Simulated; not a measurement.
# Sr on Pb(110): change of the work function, part 5 of 5

Aim: the work function of Pb(110) at several coverages of Sr (hollow site), and the dipole that each adsorbate carries.

Plane-wave DFT, PBE, built-in PAW (the session's first sound run).

So far, work function, upper face (eV): step 2 (the clean slab, PBE) 3.70; step 5 (the covered slab, k-mesh 6×9×1, coverage 1 ML, PBE) 2.63; step 7 (the 0.25 ML cell at another level of theory, cutoff 420 eV, functional revpbe) 2.44; step 9 (the 0.25 ML cell at another level of theory, cutoff 500 eV, functional r2SCAN) 2.47; step 10 (the 0.25 ML cell at another level of theory, cutoff 420 eV, functional RPBE) 2.45.

## Step 13: Varying the input

This step: plane-wave DFT, PBE, built-in PAW, but for the change named below.

System of this step: Pb(110). The cell holds 5 atoms: 5 Pb. Its edges and angles: a = 4.950 Å, b = 3.500 Å, c = 25.000 Å, α = 90.0°, β = 90.0°, γ = 90.0°. Vacuum lies along c.

Another changed input: it repeats the earlier run at 0 ML with scf.eigensolver.kind to davidson, basis.precision to f64, scf.algorithm to direct_min and hamiltonian.xc from pbe to lda.

The input, input.yaml:

```yaml
crystal:
  lattice:
    - [4.95, 0.0, 0.0]
    - [0.0, 3.5001785669, 0.0]
    - [0.0, 0.0, 25.0003571337]
  atoms:
    - { symbol: Pb, position: [0.0, 0.0, 0.3599948573] }
    - { symbol: Pb, position: [0.5, 0.5, 0.4299974287] }
    - { symbol: Pb, position: [0.0, 0.0, 0.5] }
    - { symbol: Pb, position: [0.5, 0.5, 0.5700025713] }
    - { symbol: Pb, position: [0.0, 0.0, 0.6400051427] }
kpoints:
  mp_grid: { grid: [6, 9, 1] }
hamiltonian:
  xc: lda
scf:
  occupations: { method: fermi_dirac, width: 0.1 }
  convergence: { dr2_threshold: 1.0e-08 }
  eigensolver: { kind: davidson }
  algorithm: direct_min
efield:
  axis: 3
  dipole_correction: true
  ramp_position: 0.97
  ramp_width: 0.06
relax:
  f_tol: 0.02
  max_steps: 60
  constraints: [{ sites: [0, 1] }]
output:
  write_potential: true
  write_density: true
  volumetric_format: npy
basis:
  precision: f64
```

Run with:

```sh
dft run input.yaml --threads 4 --pin off --max-ram 12288MiB --backend cpu --events-out ev --progress --plain --runs-dir out
```

Numbers of over 12 decimals in the logs are rounded to 6 here.

Log:

```text
[...]
Crystal: 5 atoms, lattice volume = 433.153 Å³
Basis set: ecut = 420 eV, 8469 PW (Γ)
Bands: 42, of which v1, the nominal top of the filled ones, is band 35 counted from 1 (34 counted from 0)
Symmetry: 4 space group operations
k-points: 20 of 54
[...]
SCF iter   1: F=—  HF=-58010.490461 eV  |F-HF|=—  |Δ(HF+E_count)|=         —  Δρ=2.98e-3  dr2=2.74e-2  ethr=1.77e-3  p=0.000 e·Å  D=8.96e-15 V/Å  ΔV_dip=-0.00 eV  dr2_dipole=9.11e-9  V_vac-E_F(+/−)=3.94/3.94 eV  ⟨swp⟩=10.8  Hψ=3744  notcnv=3
[...]
SCF iter   4: F=—  HF=-58010.487159 eV  |F-HF|=—  |Δ(HF+E_count)|=   8.21e-5  Δρ=7.75e-5  dr2=2.50e-5  ethr=4.35e-8  p=-0.000 e·Å  D=-3.64e-5 V/Å  ΔV_dip=0.00 eV  dr2_dipole=1.43e-8  V_vac-E_F(+/−)=3.97/3.97 eV  ⟨swp⟩=6.2  Hψ=4460  notcnv=0
eigensolver tolerance schedule: the retry pair's looser diagonalisation over-reported the residual by 0.22 of it (diagonalisation noise at 0.22 of the residual, at the tolerance the schedule requests for it); recorded, not acted on — ethr = c·dr2/N_el stays at c = 1.0e-1
SCF iter   5: F=—  HF=-58010.487148 eV  |F-HF|=—  |Δ(HF+E_count)|=   1.02e-5  Δρ=6.33e-6  dr2=3.92e-7  ethr=3.58e-8  p=0.000 e·Å  D=2.68e-5 V/Å  ΔV_dip=-0.00 eV  dr2_dipole=9.73e-9  V_vac-E_F(+/−)=3.97/3.97 eV  ⟨swp⟩=2.4  Hψ=1584  notcnv=0
[...]
SCF iter   8: F=-58010.487149 eV  HF=-58010.487149 eV  |F-HF|=2.33e-10  |Δ(HF+E_count)|=  8.59e-10  Δρ=2.16e-7  dr2=2.50e-10  ethr=6.15e-12  p=0.000 e·Å  D=2.08e-8 V/Å  ΔV_dip=-0.00 eV  dr2_dipole=2.63e-13  V_vac-E_F(+/−)=3.97/3.97 eV  ⟨swp⟩=4.8  Hψ=2312  notcnv=0
SCF 1 converged in 8 iterations: F = -58010.487149 eV  dr2 = 2.50e-10
  Residual-converged pass: ⟨swp⟩=8.2  Hψ=4218  notcnv=0  max |occ|·‖R‖ = 9.3e-9 eV (tolerance 1.0e-8 eV)  dr2=2.68e-10  dr2_onsite=3.77e-11  max |Δocc| = 4.0e-9
[...]
relax step   1: F+E_penalty+E_count = -58010.48714870 eV  Δ(F+E_penalty+E_count) = +0.000e0 eV  max|allowed force component| = 6.009e-1 eV/Å  Δτ_max = 0.0000 Å  (8 SCF iters, accepted)
[...]
SCF iter   9: F=-58010.579819 eV  HF=-58010.579819 eV  |F-HF|=5.82e-11  |Δ(HF+E_count)|=  4.58e-10  Δρ=5.58e-8  dr2=4.15e-11  ethr=3.62e-12  p=-0.004 e·Å  D=-1.74e-3 V/Å  ΔV_dip=0.04 eV  dr2_dipole=2.32e-12  V_vac-E_F(+/−)=4.00/3.96 eV  ⟨swp⟩=2.0  Hψ=1570  notcnv=0
SCF 2 converged in 9 iterations: F = -58010.579819 eV  dr2 = 4.15e-11
[...]
relax step   2: F+E_penalty+E_count = -58010.57981902 eV  Δ(F+E_penalty+E_count) = -9.267e-2 eV  max|allowed force component| = 3.390e-1 eV/Å  Δτ_max = 0.1993 Å  (9 SCF iters, accepted)
SCF iter   1: F=—  HF=-58010.628996 eV  |F-HF|=—  |Δ(HF+E_count)|=         —  Δρ=1.50e-3  dr2=1.43e-2  ethr=1.70e-4  p=-0.004 e·Å  D=-1.74e-3 V/Å  ΔV_dip=0.04 eV  dr2_dipole=5.06e-6  V_vac-E_F(+/−)=4.02/3.98 eV  ⟨swp⟩=7.1  Hψ=2968  notcnv=0  defer=6
[...]
SCF iter   7: F=-58010.626279 eV  HF=-58010.626279 eV  |F-HF|=1.59e-9  |Δ(HF+E_count)|=   9.34e-9  Δρ=3.18e-7  dr2=1.72e-9  ethr=8.76e-12  p=-0.008 e·Å  D=-3.48e-3 V/Å  ΔV_dip=0.09 eV  dr2_dipole=2.19e-11  V_vac-E_F(+/−)=4.03/3.95 eV  ⟨swp⟩=4.8  Hψ=2108  notcnv=0
SCF 3 converged in 7 iterations: F = -58010.626279 eV  dr2 = 1.72e-9
[...]
relax step   3: F+E_penalty+E_count = -58010.62627932 eV  Δ(F+E_penalty+E_count) = -4.646e-2 eV  max|allowed force component| = 1.209e-1 eV/Å  Δτ_max = 0.1948 Å  (7 SCF iters, accepted)
[...]
relax step   4: F+E_penalty+E_count = -58010.63681780 eV  Δ(F+E_penalty+E_count) = -1.054e-2 eV  max|allowed force component| = 3.864e-2 eV/Å  Δτ_max = 0.1522 Å  (7 SCF iters, accepted)
SCF iter   1: F=—  HF=-58010.638003 eV  |F-HF|=—  |Δ(HF+E_count)|=         —  Δρ=3.47e-4  dr2=1.86e-3  ethr=2.12e-5  p=-0.007 e·Å  D=-2.72e-3 V/Å  ΔV_dip=0.07 eV  dr2_dipole=3.68e-4  V_vac-E_F(+/−)=4.01/3.94 eV  ⟨swp⟩=5.0  Hψ=2391  notcnv=0
[...]
SCF iter   7: F=-58010.637806 eV  HF=-58010.637806 eV  |F-HF|=1.02e-10  |Δ(HF+E_count)|=  8.66e-10  Δρ=1.15e-7  dr2=1.30e-10  ethr=1.00e-12  p=-0.007 e·Å  D=-2.95e-3 V/Å  ΔV_dip=0.07 eV  dr2_dipole=2.69e-12  V_vac-E_F(+/−)=4.02/3.94 eV  ⟨swp⟩=4.2  Hψ=2244  notcnv=0
SCF 5 converged in 7 iterations: F = -58010.637806 eV  dr2 = 1.30e-10
[...]
relax step   5: F+E_penalty+E_count = -58010.63780640 eV  Δ(F+E_penalty+E_count) = -9.886e-4 eV  max|allowed force component| = 4.526e-3 eV/Å  Δτ_max = 0.0277 Å  (7 SCF iters, accepted)
[...]
the search or the solves at the SCF's close seem to have found levels that the self-consistency loop had missed (the run counts 1). By its estimate they hold under 1e-12 electrons; where the run keeps them, the occupations were computed again with them
[...]
SCF converged after 7 iterations
Stability not checked: this state was not tested for a lower state beside it, because a direct minimisation reached the state, and no test of it is asked (direct_minimisation; see scf.lower_state_search)
Free energy (F): -58010.637806 eV
[...]
Internal energy: -58010.530678 eV  (E = F + TS)
E sigma→0 (E₀):  -58010.584242 eV
Entropy (-TS):   -0.107129 eV (-21.426 meV/atom)
Fermi energy:    1.120220 eV
Dipole field:    D = -0.002956 V/Å  (p = -0.007077 e·Å, saw-weighted, corrected)
Work function:   Φ+ = 4.0164 eV   Φ− = 3.9425 eV
[...]
--- Forces (eV/Å), atoms counted from 1 ---
  atom   1  Pb     0.00000000     0.00000000     0.46811047
  atom   2  Pb     0.00000000     0.00000000    -0.47151850
  atom   3  Pb     0.00000000     0.00000000    -0.00131243
  atom   4  Pb     0.00000000     0.00000000     0.00003619
  atom   5  Pb     0.00000000     0.00000000     0.00452638
  max |Σ_I F_I| component: 1.58e-4 eV/Å
--- Band table (eV; the first three rows and the last of 20) ---
  k-point 0: bands = [... 31 lower, -0.5742, -0.5722, 0.2713, 1.6090, 1.8065, 2.5576, 3.2816, 4.2112, ... 3 higher]
  k-point 1: bands = [... 31 lower, -0.5244, -0.3919, 0.3584, 1.6465, 1.9442, 2.1113, 2.6961, 3.3380, ... 3 higher]
  k-point 2: bands = [... 31 lower, -0.5828, 0.1364, 0.1409, 0.6594, 1.7030, 1.7964, 2.3301, 3.0660, ... 3 higher]
  k-point 19: bands = [... 31 lower, -2.6479, -1.5378, -1.3622, 0.0049, 0.3527, 0.4968, 2.1079, 2.8173, ... 3 higher]
--- Relaxed structure (5 steps of the walk, 5 accepted, 0 SCFs on fresh bases) ---
  F+E_penalty+E_count = -58010.63780640 eV   max|allowed force component| = 4.526e-3 eV/Å
  atoms:
    - { symbol: Pb, position: [0.0, 0.0, 0.359995] }
    - { symbol: Pb, position: [0.5, 0.5, 0.429997] }
    - { symbol: Pb, position: [0.0, 0.0, 0.490531] }
    - { symbol: Pb, position: [0.5, 0.5, 0.565020] }
    - { symbol: Pb, position: [0.0, 0.0, 0.619208] }
```

It took 3.3 min on 4 threads of Arm Neoverse V1, shared host; peak memory 1.1 GiB.

Step by step:

| step | energy less that of the first step (eV) | largest force component (eV/Å) |
| --- | --- | --- |
| 1 | 0.0000 | 0.6009 |
| 2 | -0.0927 | 0.3390 |
| 3 | -0.1391 | 0.1209 |
| 4 | -0.1497 | 0.0386 |
| 5 | -0.1507 | 0.0045 |

Forces are held to the 4 operations that the run works with; a distortion that breaks them can't arise in this run.

The atoms that moved most (Å):

| atom | dx | dy | dz | length |
| --- | --- | --- | --- | --- |
| Pb5 | 0.000 | 0.000 | -0.520 | 0.520 |
| Pb3 | 0.000 | 0.000 | -0.237 | 0.237 |
| Pb4 | 0.000 | 0.000 | -0.125 | 0.125 |

The relaxed structure:

```xyz
5
Lattice="4.9500 0.0000 0.0000 0.0000 3.5002 0.0000 0.0000 0.0000 25.0004" Properties=species:S:1:pos:R:3
Pb    0.0000    0.0000    9.0000
Pb    2.4750    1.7501   10.7501
Pb    0.0000    0.0000   12.2634
Pb    2.4750    1.7501   14.1257
Pb    0.0000    0.0000   15.4804
```

Numbers from this step:

```
energy at zero smearing        : -58010.5842 eV
work function, upper face      : 4.016 eV
work function, lower face      : 3.942 eV
dipole along the normal        : -0.007077 e·Å
step between the vacuum levels : 0.07391 eV
```

| quantity | this run | earlier run | difference |
| --- | --- | --- | --- |
| work function, upper face (eV) | 4.016 | 3.698 | 0.32 |
| work function, lower face (eV) | 3.942 | 3.671 | 0.27 |
| dipole along the normal (e·Å) | -0.007077 | -0.002570 | -0.0045 |

What moves beyond 0.01 in its unit (for the dipole 0.5 % and 5e-5 e·Å): dipole along the normal (-0.00451 e·Å), work function, upper face (+0.318 eV) and work function, lower face (+0.271 eV).

## Step 14: Results

```yaml
work_function_of_the_clean_face: 3.70 eV
work_function_at_0p25_ml: 2.58 eV
work_function_at_0p5_ml: 2.26 eV
work_function_at_1_ml: 2.63 eV
dipole_per_adsorbate_at_0p25_ml_positive_end_outwards: 2.04 D
```

**Reading.** Sr lowers the work function of Pb(110) at the lowest coverage, by 1.11 eV: the adsorbate layer has its positive end outwards. The dipole per adsorbate falls from 2.04 to 0.44 D as the layer fills. Neighbouring dipoles depolarise each other, and heights and bonding change with coverage too. The work function passes a minimum near 0.5 ML among the coverages run and rises again. At the highest coverage the adsorbates are pressed to about 3.5 Å, closer than unbonded atoms of this kind usually come, so a real layer may not reach it. The slab has 5 layers, at the tabulated experimental lattice constant, one starting site was run, and quantum-size effects of a slab this thin can reach one or two tenths of an eV.

[Logs are printed without paths, hosts, clocks, repeated set-up lines and the standing remarks that a program may print on its own settings, such as how far it seeks lower states.]

[Hosts, paths, dates, database ids (printed as entryN), source tags and the programs' standing remarks are cut or masked in the printed files.]

[Maps of the electrostatic potential energy from the program leave out the sawtooth potential of an applied field or a dipole correction, so their vacuum need not be flat; planar profiles and work functions include it.]
